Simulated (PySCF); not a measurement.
Gas-phase reaction: 2 SnCl₃ + SnF₄ ⇌ 3 SnCl₂ + 4 F

Method: PySCF energies plus ideal-gas RRHO corrections (1 bar). † marks an energy on the PBE0/def2-TZVP geometry and frequencies; other levels use their own. Open shells (unrestricted): SnCl₃ (multiplicity 2), F (multiplicity 2, electronic degeneracy 6); the rest are closed-shell singlets. Spin-orbit splitting is ignored; it lowers the true energy and changes the entropy of F. Sn: scalar-relativistic def2 core potential, no spin-orbit coupling. SnCl₃: computed as isolated molecules; such fragments, hydroxides, amides, oligomers or adducts are transient or little studied in the gas. The harmonic model lacks anharmonicity and excited electronic states, which grow with temperature; levels with a mode under 35 cm⁻¹ are left out. Soft modes under 120 cm⁻¹ make the harmonic entropy rough for SnCl₃, SnCl₂.

| level | ΔE electronic, kJ | ΔH°(298 K), kJ | ΔS°(298 K), J/K | ΔG°(1400 K), kJ |
|---|---|---|---|---|
| BLYP/def2-TZVP† | 1258 | 1244 | 533 | 505 |
| M06-2X/def2-TZVP† | 1368 | 1354 | 533 | 615 |
| PBE0/def2-QZVP† | 1274 | 1260 | 533 | 521 |
| PBE0/def2-TZVP | 1259 | 1245 | 533 | 506 |
| r2SCAN/def2-TZVP† | 1324 | 1310 | 533 | 571 |
| LDA/def2-TZVP† | 1619 | 1606 | 533 | 867 |
| ωB97M-V/def2-TZVP† | 1295 | 1282 | 533 | 543 |
ΔH° is lowest at BLYP/def2-TZVP† and highest at LDA/def2-TZVP†. No reference value is set beside these.
